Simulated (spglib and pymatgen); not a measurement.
Space group Fd-3m, origin choice 1 (No. 227); a = b = c = 8.3439 Å, α = β = γ = 90.00°

| atom | site | symmetry | x | y | z |
|---|---|---|---|---|---|
| Cs | 8a | -43m | 0.0000 | 0.0000 | 0.0000 |
| V | 8b | -43m | 0.5000 | 0.5000 | 0.5000 |
| N | 16d | .-3m | 0.6250 | 0.6250 | 0.6250 |

All Cs atoms are moved by 0.15 Å along [001], the rest is kept.

Task: Which space group has the crystal after this change?

Result: Tetragonal, point group 4mm (order 8, from 48), Pearson symbol tI16. Geometry alone; nothing is said of energy. Sites in one of the equivalent settings:

Space group I4₁md (No. 109); a = 5.900 Å, b = 5.900 Å, c = 8.344 Å, α = 90.00°, β = 90.00°, γ = 90.00°

| atom | site | symmetry | x | y | z |
|---|---|---|---|---|---|
| Cs | 4a | 2mm. | 0.0000 | 0.0000 | 0.9820 |
| V | 4a | 2mm. | 0.0000 | 0.0000 | 0.5000 |
| N | 8b | .m. | 0.2500 | 0.0000 | 0.3750 |

Structure: Materials Project mp-1029293, relaxed with DFT. (spglib and pymatgen; tolerance 0.01 Å.)
